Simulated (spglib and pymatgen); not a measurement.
Mn₃B₄ structure problem

```
CELL_PARAMETERS angstrom
     -1.47208     1.50336     6.44166
      1.47208    -1.50336     6.44166
      1.47208     1.50336    -6.44166
ATOMIC_POSITIONS crystal
  Mn 0.18733 0.68733 0.50000
  Mn 0.81267 0.31267 0.50000
  Mn 0.00000 0.00000 0.00000
  B  0.43335 0.43335 0.00000
  B  0.56665 0.56665 0.00000
  B  0.35834 0.85834 0.50000
  B  0.64166 0.14166 0.50000
```

Task: Give the reciprocal lattice vectors (with 2π) and the volume of the Brillouin zone.

Result: rows in 1/Å:
```
0.0000  2.0897  0.4877
2.1341  0.0000  0.4877
2.1341  2.0897  0.0000
```

Zone volume 4.350 Å⁻³.

Task: Reduce the Γ-centred 20×20×20 Monkhorst–Pack mesh by symmetry and time reversal: how many points are left?

Result: 1166 of 8000.

Task: Which high-symmetry points and path would a band plot use?

Result: One answer among several that fit: the path of Hinuma et al. (seekpath, lattice type oI1): Γ–X, X–F_2, Σ_0–Γ, Γ–Y_0, U_0–X, Γ–R, R–W, W–S, S–Γ, Γ–T, T–W.

```csv
point,k1,k2,k3
Γ,0.0000,0.0000,0.0000
X,0.5000,0.5000,-0.5000
F_2,0.2631,0.7369,-0.2631
Σ_0,-0.2631,0.2631,0.2631
Y_0,0.2636,-0.2636,0.2636
U_0,0.7364,0.2636,-0.2636
R,0.0000,0.5000,0.0000
W,0.2500,0.2500,0.2500
S,0.5000,0.0000,0.0000
T,0.0000,0.0000,0.5000
```

The structure is the DFT-relaxed one (GGA, GGA+U or r2SCAN) of Materials Project entry mp-10118. Analysis: spglib and pymatgen, 0.01 Å.
